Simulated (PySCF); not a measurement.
C3H4O2, SMILES C(/C=O)=C/O. The structure is a stationary point at ωB97X-D3(BJ)/def2-SVP. Other conformers were not sampled.

All values below come from ωB97X-D3(BJ)/def2-SVP (PySCF).

Harmonic wavenumbers (cm⁻¹): 293, 298, 399, 527, 788, 903, 967, 1028, 1040, 1065, 1125, 1307, 1411, 1425, 1504, 1680, 1780, 3025, 3162, 3213, 3263. Rotational constants (GHz): 9.846, 5.224, 3.413; symmetry number 1.

Task: Work out the zero-point energy and the ideal-gas rigid-rotor harmonic-oscillator thermochemistry at 298.15 K and 1 atm.

Result: ZPE = ½ Σ hcν = ½ × 30201 cm⁻¹ = 43.17 kcal/mol. H − E(el) = 46.61 kcal/mol. Entropy in cal/(mol K): translation 38.74, rotation 25.02, vibration 5.28, total 69.04. G − E(el) = 26.02 kcal/mol. Cp = 17.30 cal/(mol K).
